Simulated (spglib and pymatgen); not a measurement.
## Lu$_{8}$Te structure problem

The cell below is in an arbitrary setting: basis, origin, orientation and order of atoms are not standard.

```yaml
crystal:
  lattice:
    - [-4.56064, 2.56404, 7.27705]
    - [8.02990, 3.57725, -1.74731]
    - [-5.09039, -3.46004, -7.49044]
  atoms:
    - { symbol: Lu, position: [0.04485, 0.13760, 0.94514] }
    - { symbol: Lu, position: [0.26811, 0.74975, 0.44514] }
    - { symbol: Lu, position: [0.65700, 0.36086, 0.44514] }
    - { symbol: Lu, position: [0.87922, 0.97197, 0.44514] }
    - { symbol: Lu, position: [0.76811, 0.58412, 0.94514] }
    - { symbol: Lu, position: [0.10145, 0.52753, 0.94514] }
    - { symbol: Lu, position: [0.49137, 0.86086, 0.94514] }
    - { symbol: Lu, position: [0.43478, 0.19419, 0.94514] }
    - { symbol: Te, position: [0.26811, 0.36086, 0.44514] }
```

Q: Determine the space group and list the independent atoms.

A: Hexagonal, point group -6m2, Pearson symbol hP9; the primitive cell holds 9 atoms. Sites, in one of the equivalent choices of origin:

Space group P-62m (No. 189); a = b = 8.9627 Å, c = 3.6961 Å, α = β = 90.00°, γ = 120.00°

```
atom  site  symmetry       x       y       z
----  ----  --------  ------  ------  ------
Lu      3f       m2m  0.0000  0.2767  0.0000
Lu      3g       m2m  0.3889  0.3889  0.5000
Lu      2c      -6..  0.3333  0.6667  0.0000
Te      1b      -62m  0.0000  0.0000  0.5000
```

The structure is the DFT-relaxed one (GGA, GGA+U or r2SCAN) of Materials Project entry mp-11584. Worked out with spglib and pymatgen to 0.01 Å.
